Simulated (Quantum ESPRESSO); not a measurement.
Field gradients of Rb2NaScI6 from PBE PAW (JTH datasets; density from pw.x of a modified build of Quantum ESPRESSO, gradients reconstructed from it by a script). The input of pw.x:

```
&CONTROL
  calculation = 'scf'
  prefix = 'x'
  pseudo_dir = './pseudo'
  outdir = './out'
  tprnfor = .true.
/
&SYSTEM
  ibrav = 0
  nat = 10
  ntyp = 4
  ecutwfc = 60
  ecutrho = 240
  occupations = 'fixed'
  nbnd = 44
/
&ELECTRONS
  conv_thr = 1e-11
/
ATOMIC_SPECIES
Rb 85.468 Rb.GGA_PBE-JTH.UPF
Na 22.990 Na.GGA_PBE-JTH.UPF
Sc 44.956 Sc.GGA_PBE-JTH.UPF
I 126.904 I.GGA_PBE-JTH.UPF
CELL_PARAMETERS angstrom
    0.000000000000     5.973500000000     5.973500000000
    5.973500000000     0.000000000000     5.973500000000
    5.973500000000     5.973500000000     0.000000000000
ATOMIC_POSITIONS crystal
Rb     0.750000000000     0.750000000000     0.750000000000
Rb     0.250000000000     0.250000000000     0.250000000000
Na     0.500000000000     0.500000000000     0.500000000000
Sc    -0.000000000000    -0.000000000000     0.000000000000
I      0.758890000000     0.241110000000     0.241110000000
I      0.241110000000     0.758890000000     0.758890000000
I      0.241110000000     0.758890000000     0.241110000000
I      0.758890000000     0.241110000000     0.758890000000
I      0.241110000000     0.241110000000     0.758890000000
I      0.758890000000     0.758890000000     0.241110000000
K_POINTS automatic
4 4 4 0 0 0
```
Geometry: a computed entry of the Materials Project; it was not checked against measured cells. It is Rb2NaScI6 in Fm-3m; whether this form has been observed was not checked. Stability against distortions was not tested. The run has no spin polarisation.

Vzz is the sum of three terms, each taken along its main axis: the smooth valence density, the ions (nucleus and frozen core) with the augmentation charges of all other spheres, and the all-electron minus smooth density in the atom's own sphere. The split hangs on the datasets.  Cores are frozen. I had no test against all-electron runs. Spin–orbit coupling is left out, a limit on I.

```json
[
 {"site": "I (atoms 5, 6, 7, 8, 9, 10)", "smooth valence density": "-0.098", "ions and other spheres": "0.120", "own sphere": "(withheld)", "Vzz (a.u.)": "(withheld)"}
]
```

Task: Some entries are withheld; supply them.

Result: 
- I (atoms 5, 6, 7, 8, 9, 10), own sphere: 2.149
- I (atoms 5, 6, 7, 8, 9, 10), Vzz (a.u.): 2.171
